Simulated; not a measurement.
## Te on Y(0001): change of the work function

Wanted: Δφ(θ) for Te/Y(0001), starting from the hcp site.

Calculated with an electronic-structure code; plane-wave DFT, PBE, built-in PAW.

Report form: the programs' logs are mostly left out.

### 1. The starting structure

The cell holds 4 atoms: 4 Y. Cell: a = 3.650 Å, b = 3.650 Å, c = 26.601 Å, α = 90.0°, β = 90.0°, γ = 60.0°. Vacuum lies along c.

As a file:

```cif
data_structure
_symmetry_space_group_name_H-M 'P 1'
_symmetry_Int_Tables_number 1
_cell_length_a 3.6500
_cell_length_b 3.6500
_cell_length_c 26.6012
_cell_angle_alpha 90.000
_cell_angle_beta 90.000
_cell_angle_gamma 60.000
_cell_volume 306.91
loop_
_atom_site_label
_atom_site_type_symbol
_atom_site_fract_x
_atom_site_fract_y
_atom_site_fract_z
_atom_site_occupancy
Y1 Y 0.66667 0.66667 0.33833 1
Y2 Y 0.00000 0.00000 0.44611 1
Y3 Y 0.66667 0.66667 0.55389 1
Y4 Y 0.00000 0.00000 0.66167 1
```

### 2. The clean slab

The bare slab comes first, as the zero from which every change is counted. The two lowest layers are held at bulk places and the upper ones relax. The dipole correction removes the false field that a one-sided slab makes across the periodic vacuum, so each face gets a flat vacuum level of its own.

input.yaml

```yaml
crystal:
  lattice:
    - [3.65, 0.0, 0.0]
    - [1.825, 3.1609927238, 0.0]
    - [0.0, 0.0, 26.601225]
  atoms:
    - { symbol: "Y", position: [0.6666666667, 0.6666666667, 0.3383302837] }
    - { symbol: "Y", position: [0.0, 0.0, 0.4461100946] }
    - { symbol: "Y", position: [0.6666666667, 0.6666666667, 0.5538899054] }
    - { symbol: "Y", position: [0.0, 0.0, 0.6616697163] }
kpoints:
  mp_grid: { grid: [10, 10, 1] }
hamiltonian:
  xc: pbe
scf:
  occupations: { method: fermi_dirac, width: 0.1 }
  convergence: { dr2_threshold: 1.0e-08 }
efield:
  axis: 3
  dipole_correction: true
  ramp_position: 0.97
  ramp_width: 0.06
relax:
  f_tol: 0.02
  max_steps: 60
  constraints: [{ sites: [0, 1] }]
output:
  write_potential: true
  write_density: true
  volumetric_format: npy
```

The run is started by

```
dft run input.yaml --threads 4 --pin off --max-ram 12288MiB --backend cpu --events-out ev --progress --plain --runs-dir out
```

Run time: 8 s. Hardware: 4 threads of Arm Neoverse V1, shared host; peak memory 0.6 GiB.

Step by step:

```tsv
step	energy less that of the first step (eV)	largest force component (eV/Å)
1	0.0000	0.2102
2	-0.0093	0.0053
```

Forces are held to the 6 operations that the run works with; a distortion that breaks them can't arise in this run.

The atoms that moved most (Å):

```tsv
atom	dx	dy	dz	length
Y4	0.000	0.000	-0.070	0.070
Y3	0.000	0.000	0.027	0.027
```

Final coordinates:

```cif
data_structure
_symmetry_space_group_name_H-M 'P 1'
_symmetry_Int_Tables_number 1
_cell_length_a 3.6500
_cell_length_b 3.6500
_cell_length_c 26.6012
_cell_angle_alpha 90.000
_cell_angle_beta 90.000
_cell_angle_gamma 60.000
_cell_volume 306.91
loop_
_atom_site_label
_atom_site_type_symbol
_atom_site_fract_x
_atom_site_fract_y
_atom_site_fract_z
_atom_site_occupancy
Y1 Y 0.66667 0.66667 0.33833 1
Y2 Y 0.00000 0.00000 0.44611 1
Y3 Y 0.66667 0.66667 0.55489 1
Y4 Y 0.00000 0.00000 0.65906 1
```

Numbers from this step:

```yaml
energy_at_zero_smearing: -15393.2256 eV
work_function_upper_face: 3.352 eV
dipole_along_the_normal: 8.53e-4 e·Å
```

Running mean over 2.867 Å of the planar mean; the ramp of the sawtooth is left out. Table of electron's electrostatic potential energy less the Fermi level by z:

```tsv
z (Å)	electron's electrostatic potential energy less the Fermi level (eV)
3.5	3.36
4.0	3.36
4.5	3.35
5.0	3.32
5.5	3.23
6.0	3.02
6.5	2.49
7.0	1.14
7.5	-1.41
8.0	-4.09
8.5	-5.53
9.0	-5.84
9.5	-5.73
10.0	-5.57
10.5	-5.48
11.0	-5.44
11.5	-5.46
12.0	-5.48
12.5	-5.47
13.0	-5.41
13.5	-5.39
14.0	-5.42
14.5	-5.45
15.0	-5.50
15.5	-5.70
16.0	-5.94
16.5	-5.97
17.0	-5.87
17.5	-5.85
18.0	-5.57
18.5	-4.21
19.0	-1.60
19.5	1.01
20.0	2.42
20.5	2.98
21.0	3.21
21.5	3.30
22.0	3.33
22.5	3.35
23.0	3.35
```

The relaxation took 2 steps and lowered the energy by 0.0093 eV; the largest force on the free atoms ends at 0.0053 eV/Å.

The work function of the upper face is 3.35 eV.

### 3. The covered slab, k-mesh 4×4×1, coverage 0.111 ML

System of this step: Te/Y(0001). The cell holds 37 atoms: 36 Y and 1 Te. Cell: a = 10.950 Å, b = 10.950 Å, c = 29.256 Å, α = 90.0°, β = 90.0°, γ = 60.0°. Vacuum lies along c.

The clean slab as it ended is repeated in the plane and the adsorbate is set on one face; the cell's size fixes the coverage, and the k-mesh shrinks with it to keep the sampling density about even. Adsorbate and upper layers relax, since the dipole depends on the height.

input.yaml

```yaml
crystal:
  lattice:
    - [10.95, 0.0, 0.0]
    - [5.475, 9.4829781714, 0.0]
    - [0.0, 0.0, 29.2557153548]
  atoms:
    - { symbol: "Y", position: [0.2222222222, 0.2222222222, 0.3076321974] }
    - { symbol: "Y", position: [0.0, 0.0, 0.4056327065] }
    - { symbol: "Y", position: [0.2222222222, 0.2222222222, 0.5045395522] }
    - { symbol: "Y", position: [0.0, 0.0, 0.5992569962] }
    - { symbol: "Y", position: [0.2222222222, 0.5555555556, 0.3076321974] }
    - { symbol: "Y", position: [0.0, 0.3333333333, 0.4056327065] }
    - { symbol: "Y", position: [0.2222222222, 0.5555555556, 0.5045395522] }
    - { symbol: "Y", position: [0.0, 0.3333333333, 0.5992569962] }
    - { symbol: "Y", position: [0.2222222222, 0.8888888889, 0.3076321974] }
    - { symbol: "Y", position: [0.0, 0.6666666667, 0.4056327065] }
    - { symbol: "Y", position: [0.2222222222, 0.8888888889, 0.5045395522] }
    - { symbol: "Y", position: [0.0, 0.6666666667, 0.5992569962] }
    - { symbol: "Y", position: [0.5555555556, 0.2222222222, 0.3076321974] }
    - { symbol: "Y", position: [0.3333333333, 0.0, 0.4056327065] }
    - { symbol: "Y", position: [0.5555555556, 0.2222222222, 0.5045395522] }
    - { symbol: "Y", position: [0.3333333333, 0.0, 0.5992569962] }
    - { symbol: "Y", position: [0.5555555556, 0.5555555556, 0.3076321974] }
    - { symbol: "Y", position: [0.3333333333, 0.3333333333, 0.4056327065] }
    - { symbol: "Y", position: [0.5555555556, 0.5555555556, 0.5045395522] }
    - { symbol: "Y", position: [0.3333333333, 0.3333333333, 0.5992569962] }
    - { symbol: "Y", position: [0.5555555556, 0.8888888889, 0.3076321974] }
    - { symbol: "Y", position: [0.3333333333, 0.6666666667, 0.4056327065] }
    - { symbol: "Y", position: [0.5555555556, 0.8888888889, 0.5045395522] }
    - { symbol: "Y", position: [0.3333333333, 0.6666666667, 0.5992569962] }
    - { symbol: "Y", position: [0.8888888889, 0.2222222222, 0.3076321974] }
    - { symbol: "Y", position: [0.6666666667, 0.0, 0.4056327065] }
    - { symbol: "Y", position: [0.8888888889, 0.2222222222, 0.5045395522] }
    - { symbol: "Y", position: [0.6666666667, 0.0, 0.5992569962] }
    - { symbol: "Y", position: [0.8888888889, 0.5555555556, 0.3076321974] }
    - { symbol: "Y", position: [0.6666666667, 0.3333333333, 0.4056327065] }
    - { symbol: "Y", position: [0.8888888889, 0.5555555556, 0.5045395522] }
    - { symbol: "Y", position: [0.6666666667, 0.3333333333, 0.5992569962] }
    - { symbol: "Y", position: [0.8888888889, 0.8888888889, 0.3076321974] }
    - { symbol: "Y", position: [0.6666666667, 0.6666666667, 0.4056327065] }
    - { symbol: "Y", position: [0.8888888889, 0.8888888889, 0.5045395522] }
    - { symbol: "Y", position: [0.6666666667, 0.6666666667, 0.5992569962] }
    - { symbol: Te, position: [0.2222222222, 0.2222222222, 0.6923678026] }
kpoints:
  mp_grid: { grid: [4, 4, 1] }
hamiltonian:
  xc: pbe
scf:
  occupations: { method: fermi_dirac, width: 0.1 }
  convergence: { dr2_threshold: 1.0e-08 }
efield:
  axis: 3
  dipole_correction: true
  ramp_position: 0.97
  ramp_width: 0.06
relax:
  f_tol: 0.02
  max_steps: 60
  constraints:
    - { sites: [0, 1, 4, 5, 8, 9, 12, 13, 16, 17, 20, 21, 24, 25, 28, 29, 32, 33] }
output:
  bader: true
  write_potential: true
  write_density: true
  volumetric_format: npy
```

The job ended after 12 min (4 threads; peak memory 9.1 GiB).

Relaxation path:

```tsv
step	energy less that of the first step (eV)	largest force component (eV/Å)
1	0.0000	1.9716
2	-0.4584	1.2426
3	-0.6191	0.1250
4	-0.6296	0.0310
5	-0.6302	0.0074
```

Forces are held to the 6 operations that the run works with; a distortion that breaks them can't arise in this run.

The atoms that moved most (Å):

```tsv
atom	dx	dy	dz	length
Te37	0.000	0.000	-0.449	0.449
Y20	-0.027	-0.015	0.044	0.054
Y8	0.027	-0.015	0.044	0.054
Y16	0.000	0.031	0.044	0.054
Y4	-0.044	-0.025	-0.007	0.051
Y12	0.000	0.050	-0.007	0.051
Y28	0.044	-0.025	-0.007	0.051
Y3	0.000	0.000	-0.045	0.045
```

Final coordinates:

```xyz
37
Lattice="10.9500 0.0000 0.0000 5.4750 9.4830 0.0000 0.0000 0.0000 29.2557" Properties=species:S:1:pos:R:3
Y     3.6500    2.1073    9.0000
Y     0.0000    0.0000   11.8671
Y     3.6500    2.1073   14.7157
Y    -0.0436   -0.0252   17.5243
Y     5.4750    5.2683    9.0000
Y     1.8250    3.1610   11.8671
Y     5.4750    5.2697   14.7652
Y     1.8517    3.1456   17.5757
Y     7.3000    8.4293    9.0000
Y     3.6500    6.3220   11.8671
Y     7.2988    8.4286   14.7652
Y     3.6500    6.3723   17.5243
Y     7.3000    2.1073    9.0000
Y     3.6500    0.0000   11.8671
Y     7.3012    2.1066   14.7652
Y     3.6500    0.0309   17.5757
Y     9.1250    5.2683    9.0000
Y     5.4750    3.1610   11.8671
Y     9.1250    5.2683   14.7604
Y     5.4483    3.1456   17.5757
Y    10.9500    8.4293    9.0000
Y     7.3000    6.3220   11.8671
Y    10.9512    8.4286   14.7652
Y     7.3074    6.3177   17.5220
Y    10.9500    2.1073    9.0000
Y     7.3000    0.0000   11.8671
Y    10.9488    2.1066   14.7652
Y     7.3436   -0.0252   17.5243
Y    12.7750    5.2683    9.0000
Y     9.1250    3.1610   11.8671
Y    12.7750    5.2697   14.7652
Y     9.1250    3.1695   17.5220
Y    14.6000    8.4293    9.0000
Y    10.9500    6.3220   11.8671
Y    14.6000    8.4293   14.7450
Y    10.9426    6.3177   17.5220
Te    3.6500    2.1073   19.8065
```

Numbers from this step:

* energy at zero smearing: -145521.9208 eV
* work function, upper face: 3.717 eV
* work function, lower face: 3.367 eV
* dipole along the normal: -0.2007 e·Å
* step between the vacuum levels: 0.3498 eV

Running mean over 2.867 Å of the planar mean; the ramp of the sawtooth is left out. Electron's electrostatic potential energy less the Fermi level against z:

z (Å), electron's electrostatic potential energy less the Fermi level (eV) and a bar from the least value:
```
        4       3.36 #############################
        5       3.32 #############################
        6       3.02 ############################
        7       1.15 ######################
        8      -4.08 ######
        9      -5.83 
       10      -5.57 #
       11      -5.44 #
       12      -5.48 #
       13      -5.44 #
       14      -5.44 #
       15      -5.51 #
       16      -5.88 
       17      -5.83 
       18      -5.69 #
       19      -1.89 ############
       20       2.15 #########################
       21       3.22 ############################
       22       3.59 ##############################
       23       3.71 ##############################
       24       3.72 ##############################
       25       3.72 ##############################
       26       3.72 ##############################
```

The relaxation took 5 steps and lowered the energy by 0.63 eV; the largest force on the free atoms ends at 0.0074 eV/Å.

The covered face has 3.72 eV, +0.36 eV against the clean one; the bare back face has moved by +0.00 eV, a measure of how thin the slab is.

### 4. Adsorbate added, k-mesh 5×5×1, coverage 0.25 ML

System of this step: Te/Y(0001). The cell holds 17 atoms: 16 Y and 1 Te. Its edges and angles: a = 7.300 Å, b = 7.300 Å, c = 29.256 Å, α = 90.0°, β = 90.0°, γ = 60.0°. Vacuum lies along c.

Another coverage, to see how the dipoles act on each other as their distance changes.

input.yaml

```yaml
crystal:
  lattice:
    - [7.3, 0.0, 0.0]
    - [3.65, 6.3219854476, 0.0]
    - [0.0, 0.0, 29.2557153548]
  atoms:
    - { symbol: "Y", position: [0.3333333333, 0.3333333333, 0.3076321974] }
    - { symbol: "Y", position: [0.0, 0.0, 0.4056327065] }
    - { symbol: "Y", position: [0.3333333333, 0.3333333333, 0.5045395522] }
    - { symbol: "Y", position: [0.0, 0.0, 0.5992569962] }
    - { symbol: "Y", position: [0.3333333333, 0.8333333333, 0.3076321974] }
    - { symbol: "Y", position: [0.0, 0.5, 0.4056327065] }
    - { symbol: "Y", position: [0.3333333333, 0.8333333333, 0.5045395522] }
    - { symbol: "Y", position: [0.0, 0.5, 0.5992569962] }
    - { symbol: "Y", position: [0.8333333333, 0.3333333333, 0.3076321974] }
    - { symbol: "Y", position: [0.5, 0.0, 0.4056327065] }
    - { symbol: "Y", position: [0.8333333333, 0.3333333333, 0.5045395522] }
    - { symbol: "Y", position: [0.5, 0.0, 0.5992569962] }
    - { symbol: "Y", position: [0.8333333333, 0.8333333333, 0.3076321974] }
    - { symbol: "Y", position: [0.5, 0.5, 0.4056327065] }
    - { symbol: "Y", position: [0.8333333333, 0.8333333333, 0.5045395522] }
    - { symbol: "Y", position: [0.5, 0.5, 0.5992569962] }
    - { symbol: Te, position: [0.3333333333, 0.3333333333, 0.6923678026] }
kpoints:
  mp_grid: { grid: [5, 5, 1] }
hamiltonian:
  xc: pbe
scf:
  occupations: { method: fermi_dirac, width: 0.1 }
  convergence: { dr2_threshold: 1.0e-08 }
efield:
  axis: 3
  dipole_correction: true
  ramp_position: 0.97
  ramp_width: 0.06
relax:
  f_tol: 0.02
  max_steps: 60
  constraints: [{ sites: [0, 1, 4, 5, 8, 9, 12, 13] }]
output:
  bader: true
  dos: { projected: true, e_range: [-8, 4] }
  write_potential: true
  write_density: true
  volumetric_format: npy
  elf: true
```

The job ended after 3.2 min (4 threads; peak memory 3.4 GiB).

Step by step:

```tsv
step	energy less that of the first step (eV)	largest force component (eV/Å)
1	0.0000	2.0868
2	-0.4712	1.3325
3	-0.5235	1.0375
4	-0.6191	0.6800
5	-0.6563	0.1474
6	-0.6582	0.0167
```

Forces are held to the 6 operations that the run works with; a distortion that breaks them can't arise in this run.

The atoms that moved most (Å):

```tsv
atom	dx	dy	dz	length
Te17	0.000	0.000	-0.470	0.470
Y3	0.000	0.000	-0.068	0.068
Y12	0.000	0.037	0.024	0.044
Y8	0.032	-0.018	0.024	0.044
Y16	-0.032	-0.018	0.024	0.044
Y15	0.009	0.005	0.021	0.023
Y7	-0.009	0.005	0.021	0.023
Y11	0.000	-0.010	0.021	0.023
```

Final coordinates:

```xyz
17
Lattice="7.3000 0.0000 0.0000 3.6500 6.3220 0.0000 0.0000 0.0000 29.2557" Properties=species:S:1:pos:R:3
Y     3.6500    2.1073    9.0000
Y     0.0000    0.0000   11.8671
Y     3.6500    2.1073   14.6928
Y     0.0000    0.0000   17.5513
Y     5.4750    5.2683    9.0000
Y     1.8250    3.1610   11.8671
Y     5.4663    5.2733   14.7817
Y     1.8567    3.1427   17.5555
Y     7.3000    2.1073    9.0000
Y     3.6500    0.0000   11.8671
Y     7.3000    2.0973   14.7817
Y     3.6500    0.0366   17.5555
Y     9.1250    5.2683    9.0000
Y     5.4750    3.1610   11.8671
Y     9.1337    5.2733   14.7817
Y     5.4433    3.1427   17.5555
Te    3.6500    2.1073   19.7858
```

This step gave:

```
energy at zero smearing        : -68555.8234 eV
work function, upper face      : 4.107 eV
work function, lower face      : 3.368 eV
dipole along the normal        : -0.1885 e·Å
step between the vacuum levels : 0.7391 eV
```

The density of states has structure finer than the step of the table below, so its rows give means over 0.25 eV, whole bins alone (the curve runs from -8 to 0.81 eV). Peaks (eV: height): -2.590: 60.8, -1.650: 44.9, -1.410: 48.8, -0.120: 63.0, -0.030: 48.3, 0.030: 83.9, 0.240: 42.9.

The density of states by energy, zero at the Fermi level; means over each step:

```tsv
energy (eV)	density of states (states/eV a cell)
-4.50	0.00686
-4.25	1.25
-4.00	1.51
-3.75	2.38
-3.50	4.01
-3.25	6.12
-3.00	2.47
-2.75	16.3
-2.50	10.2
-2.25	12.1
-2.00	9.10
-1.75	11.9
-1.50	16.7
-1.25	13.9
-1.00	19.4
-0.75	18.2
-0.50	20.0
-0.25	28.0
0.00	45.8
0.25	25.4
0.50	28.9
```

Projected DOS per atom over height of the atomic layer and energy from the Fermi level. Layers: Y4 Y4 Y4 Y4 Te from below.

Ten even steps from '0' (0.0 states/eV) to '9' (5.5 states/eV), each cell a mean:
```
31130
42220
33330
11210
12220
11111
11101
11102
00019
00002
00000
00000
00000
00000
00000
00000
00000
00000
00000
00000
00000
00000
```
Columns: height of the atomic layer (Å) from 9 to 19.8 (not evenly spaced); rows upwards: energy from the Fermi level (eV) from -7.96 to 0.745.

ELF in the ca plane at fractional y = 0.332, with atoms of Y and Te within 0.2 Å of it. It is the smooth field of the valence electrons, not physical close to the nuclei.

Ten even steps from '0' (0.00) to '9' (0.83), each cell a mean:
```
43211233114763123322211100000000000000000000
46544553159998324665543210000000000000000000
47887763279789525899876420000000000000000000
47888763279789525899886420000000000000000000
46655553159998325666554210000000000000000000
43211233125774123322211100000000000000000000
31111123321111232112100011111000000000000000
31233113543224542134310245543210000000000000
31233213543224542134312578776431000000000000
31122123321112343122114788888752100000000000
33222233125652134211137766689864200000000000
45544552269997225532367532468975210000000000
47888862389799426754576400158985310000000000
47888862399699426764576400158985310000000000
46555552269997225532367532368975210000000000
43211233125763134311147765689864200000000000
31111123311211343122115888888753100000000000
31233113542224542134212578876531000000000000
31233213543224542134311245554210000000000000
31122123321111232122210112221100000000000000
```
Columns run along c (16.0 Å, from fractional 0.36 to 0.91 of the cell), rows up along a (7.3 Å). Atoms in or near the plane, at fractional coordinates: Y at (0.50, 0.33), Y at (0.51, 0.83), Te at (0.68, 0.33).

Valence density in the ca plane at fractional y = 0.332, with atoms of Y and Te within 0.2 Å of it. It is the smooth field of the valence electrons, not physical close to the nuclei.

Ten steps, logarithmic in the rise over the least value, from '0' (0 e/Å³) to '9' (14 e/Å³), each cell a mean:
```
11111111113432111111100000000000000000000000
11111111135664211111100000000000000000000000
11111111246776311111100000000000000000000000
11111111246776311111100000000000000000000000
11111111135664211111100000000000000000000000
11111111123442111111100000000000000000000000
11111111111111111112110000000000000000000000
11222111111111111122210000000000000000000000
11222111111111111123211111100000000000000000
11122111111111111122211222210000000000000000
11111111123432111111112234321000000000000000
11111111135654211111122467642100000000000000
11111111256765211111123589853100000000000000
11111111256775311111123589853100000000000000
11111111245664211111122467642100000000000000
11111111123432111111112334321000000000000000
11111111111111111112111222210000000000000000
11222111111111111122211111100000000000000000
11222111111111111122210000000000000000000000
11122111111111111122110000000000000000000000
```
Columns run along c (16.0 Å, from fractional 0.36 to 0.91 of the cell), rows up along a (7.3 Å). Atoms in or near the plane, at fractional coordinates: Y at (0.50, 0.33), Y at (0.51, 0.83), Te at (0.68, 0.33).

Electrostatic potential energy in the ca plane at fractional y = 0.332, with atoms of Y and Te within 0.2 Å of it. With pseudopotentials it is smooth inside the atoms' cores, unlike the true potential.

Ten even steps from '0' (-35 eV) to '9' (6 eV), each cell a mean:
```
99888899875346889888889999999999999999999999
99999999850002689999999999999999999999999999
99999998730000489999999999999999999999999999
99999998720000489999999999999999999999999999
99999999840001689999999999999999999999999999
99888899875336889988889999999999999999999999
98877889988778899877788999999999999999999999
98766789999899998766678999999999999999999999
98766789999899998765678999999999999999999999
98777889988788998876788888899999999999999999
99888899875347899888888755579999999999999999
99999998740003789998987568657999999999999999
99999998610000689999986599956999999999999999
99999998610000689999986599956999999999999999
99999998730003789999987478757999999999999999
99888899874346899888888755579999999999999999
98877889988778999877788888899999999999999999
98766789999899998765678999999999999999999999
98766789999999998765678999999999999999999999
98777889988788998877788999999999999999999999
```
Columns run along c (16.0 Å, from fractional 0.36 to 0.91 of the cell; values clipped at the 3rd and 97th percentile), rows up along a (7.3 Å). Atoms in or near the plane, at fractional coordinates: Y at (0.50, 0.33), Y at (0.51, 0.83), Te at (0.68, 0.33).

The relaxation took 6 steps and lowered the energy by 0.66 eV; the largest force on the free atoms ends at 0.017 eV/Å.

By hand: a sheet of dipoles makes a step −p/(ε₀A) in the electron's potential. With e/ε₀ = 180.95 V·Å, p = -0.1885 e·Å and A = 46.15 Å², that is −180.95 × (-0.1885) / 46.15 = +0.739 eV, and the two vacuum levels of the run differ by +0.739 eV.

The covered face has 4.11 eV, +0.75 eV against the clean one; the bare back face has moved by +0.00 eV, a measure of how thin the slab is.

[end of part 1 of 2]

[Logs are printed without paths, hosts, clocks, repeated set-up lines and the standing remarks that a program may print on its own settings, such as how far it seeks lower states.]

[Hosts, paths, dates, database ids (printed as entryN), source tags and the programs' standing remarks are cut or masked in the printed files.]

[Maps of the electrostatic potential energy from the program leave out the sawtooth potential of an applied field or a dipole correction, so their vacuum need not be flat; planar profiles and work functions include it.]

[The density of states shown here was stored with 400 of the rows of the run's finer table, so its peaks can read low, often by over a quarter, or be missed, and its means over a window can be off by a tenth or more.]
